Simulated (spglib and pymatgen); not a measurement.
Space group Fm-3m (No. 225); a = b = c = 9.857 Å, α = β = γ = 90.00°

| atom | site | symmetry | x | y | z |
|---|---|---|---|---|---|
| Tl | 8c | -43m | 0.2500 | 0.2500 | 0.2500 |
| Mo | 4a | m-3m | 0.0000 | 0.0000 | 0.0000 |
| Cl | 24e | 4m.m | 0.0000 | 0.0000 | 0.2416 |

**Question.** Describe the stacking of atomic layers parallel to (111) and the surface mesh of an ideal cut.

**Answer.** Surface mesh 6.970 Å × 6.970 Å, angle 120.0°, area 42.07 Å². The stacking repeats (up to a lateral shift) every 5.691 Å. Layers (atoms within 0.1 Å grouped), per mesh:

```json
[
 {"layer": "1", "height (Å)": "0.04", "atoms": "Tl Cl3", "formal charge": "-2", "gap to next (Å)": "1.39"},
 {"layer": "2", "height (Å)": "1.42", "atoms": "Mo", "formal charge": "+4", "gap to next (Å)": "1.39"},
 {"layer": "3", "height (Å)": "2.81", "atoms": "Cl3 Tl", "formal charge": "-2", "gap to next (Å)": "2.92"}
]
```

With formal charges Tl +1, Mo +4, Cl -1: the layers are charged, but a repeat unit that starts at layer 1 has no dipole, Tasker type II (non-polar for that cut).

Structure: Materials Project mp-29562, relaxed with DFT. By spglib and pymatgen, symprec 0.01 Å.
